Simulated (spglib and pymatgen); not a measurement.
**Sc2CrB2Rh5 structure problem**

Sc₂CrB₂Rh₅: tetragonal, a = 9.3828 Å, b = 9.3828 Å, c = 3.0760 Å, α = 90.00°, β = 90.00°, γ = 90.00°.

Q: Compute d for (-1 1 0) and (-2 3 1) and their interplanar angle.

A: d(-1 1 0) = 6.635 Å, d(-2 3 1) = 1.987 Å, angle between normals 41.5°; both lie in the zone [1 1 -1].

Q: Compute d for (2 3 -2) and (201) and their interplanar angle.

A: d(2 3 -2) = 1.324 Å, d(201) = 2.572 Å, angle between normals 124.4°; both lie in the zone [1 -2 -2].

Q: Give the spacings of the planes (3 -1 0) and (3 1 -2) and the angle between them.

A: d(3 -1 0) = 2.967 Å, d(3 1 -2) = 1.365 Å, angle between normals 68.4°; both lie in the zone [133].

The structure is the DFT-relaxed one (GGA, GGA+U or r2SCAN) of Materials Project entry mp-542021. (spglib and pymatgen; tolerance 0.01 Å.)
